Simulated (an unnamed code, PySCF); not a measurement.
Gas-phase reaction in SMILES: C[Si](N)(N)N + 4 [H][H] (H2) -> C (CH4) + 3 N (NH3) + [SiH4] (SiH4)
Each molecule is optimised on its own at B3LYP-D3(BJ)/def2-TZVP (unnamed code), one conformer each, not searched for the lowest. Frequencies are from the unnamed code or PySCF.

Quantity: energy of full hydrogenation (enthalpy at 298 K, with B3LYP-D3(BJ) rigid-rotor harmonic-oscillator terms), in kcal/mol. Cores are frozen in the correlated levels unless marked. No spin-orbit coupling. No relativistic terms. CBS(X,Y): correlation extrapolated as X^-3; Hartree-Fock from the larger set. [CCSD(T)-MP2]/basis is that difference in the basis named.

```csv
level,program,energy of full hydrogenation (kcal/mol)
revPBE/def2-TZVPD,unnamed code,[?]
r2SCAN-D4/def2-TZVPD,unnamed code + dftd4,36.3
PBE0-D3(BJ)/def2-TZVP,unnamed code + dftd3,[?]
TPSSh-D3(BJ)/def2-TZVPD,PySCF + dftd3,[?]
r2SCANh/def2-TZVPD,unnamed code,34.3
SCS-MP2/STO-3G,unnamed code,24.5
SCS-MP2/6-31G,unnamed code,36.6
SCS-MP2/cc-pV(D+d)Z,unnamed code,22.0
"RI-MP2/CBS(cc-pV(T+d)Z,cc-pV(Q+d)Z)+[CCSD(T)-MP2]/cc-pV(T+d)Z",unnamed code,35.1
```

Problem. Some entries are withheld; supply them.

Solution. 
- revPBE/def2-TZVPD, energy of full hydrogenation (kcal/mol): 22.7
- PBE0-D3(BJ)/def2-TZVP, energy of full hydrogenation (kcal/mol): 31.9
- TPSSh-D3(BJ)/def2-TZVPD, energy of full hydrogenation (kcal/mol): 32.8
